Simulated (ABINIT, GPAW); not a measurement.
A GPAW input for a self-consistent single point of TaB₂Mo (P1, 4 atoms in the cell) (DFT LDA (Perdew-Wang 92), plane waves, GPAW PAW datasets LDA (gpaw-data 1.0.1)):

```python
from ase import Atoms
from ase.units import GPa
from gpaw import GPAW, PW, FermiDirac

atoms = Atoms(['Ta', 'B', 'B', 'Mo'],
              cell=[[3.122050, 0.000000, 0.000000],
                    [0.000000, 1.611605, 4.284455],
                    [0.000000, -1.611605, 4.284455]],
              scaled_positions=[[-0.022971, 0.156445, 0.126907],
                                [0.512082, 0.550673, 0.552365],
                                [0.015478, 0.452595, 0.428743],
                                [0.495412, 0.840286, 0.891984]],
              pbc=True)

calc = GPAW(mode=PW(950),
            xc='LDA',
            kpts=(7, 7, 7),
            occupations=FermiDirac(0.1),
            nbands=-8,
            convergence={'forces': 0.001},
            symmetry={'symmorphic': False, 'tolerance': 0.0005},
            maxiter=150)

atoms.calc = calc

energy = atoms.get_potential_energy()
print('Energy (eV):', round(energy, 6))
forces = atoms.get_forces()
print('Forces (eV/Ang):')
print(forces.round(5))
stress = atoms.get_stress()
print('Stress (GPa, Voigt):', (stress / GPa).round(4))
```

Problem. Write the same calculation as an input for ABINIT.

Solution. One input that does it (others would too):

```
# TaB2Mo, PseudoDojo nc-sr-04 LDA standard
pp_dirpath "./"
pseudos "Ta.upf, B.upf, Mo.upf"
acell 3*1.0
rprim
         5.8998194474    0.0000000000    0.0000000000
         0.0000000000    3.0454920711    8.0964465433
         0.0000000000   -3.0454920711    8.0964465433
natom 4
ntypat 3
znucl 73 5 42
typat 1 2 2 3
xred
         0.9770290000    0.1564450000    0.1269070000
         0.5120820000    0.5506730000    0.5523650000
         0.0154780000    0.4525950000    0.4287430000
         0.4954120000    0.8402860000    0.8919840000
ecut 40
occopt 3
tsmear 0.00367493
nband 23
kptopt 1
ngkpt 7 7 7
nshiftk 1
shiftk 0 0 0
nstep 100
tolvrs 1.0e-11
prtwf 0
prtden 0
```

Basis, cutoffs, solver keys and any potentials are the target program's own. This input uses DFT, LDA (PW92), plane waves, norm-conserving pseudopotentials (PseudoDojo nc-sr-04 LDA standard). LDA parametrisations can differ slightly between programs.

The starting cell comes from a database of computed structures (which also holds hypothetical and non-ambient phases and stackings), without a prior relaxation at this level. Its atoms were displaced at random from the sites of space group no. 38.
